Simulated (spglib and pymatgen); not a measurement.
Simulated powder pattern, Cu Kα, λ = 1.54184 Å (kinematic, ideal powder, no thermal factors, no anomalous dispersion; the 14 strongest lines at most, above 1 %, up to 2θ = 90°):

```tsv
2θ (°)	I/Imax (%)
21.61	8.2
25.00	2.3
35.64	56
42.06	100
44.03	19
56.29	2.4
57.89	1.1
64.03	20
68.43	30
75.49	22
79.61	2.0
86.38	8.9
```

Problem. Which structure gives this pattern?
(A) TmInCu4, F-43m (No. 216), a = b = c = 7.1242 Å, α = β = γ = 90.00°
(B) Tm2InCu2, P4/mbm (No. 127), a = b = 7.3577 Å, c = 3.7071 Å, α = β = γ = 90.00°
(C) TmCu4Ag, F-43m (No. 216), a = b = c = 7.0277 Å, α = β = γ = 90.00°
(D) Tm3(In2Co)2, P-6 (No. 174), a = b = 7.8060 Å, c = 3.5623 Å, α = β = 90.00°, γ = 120.00°

Solution. A, TmInCu4, F-43m (No. 216), a = b = c = 7.1242 Å, α = β = γ = 90.00°

Other candidates: Tm3(In2Co)2, DFT-relaxed, Materials Project mp-1206804; Tm2InCu2, DFT-relaxed, Materials Project mp-1078916; TmCu4Ag, DFT-relaxed, Materials Project mp-1025116.

The structure is the DFT-relaxed one (GGA, GGA+U or r2SCAN) of Materials Project entry mp-1024957. By spglib and pymatgen, symprec 0.01 Å.
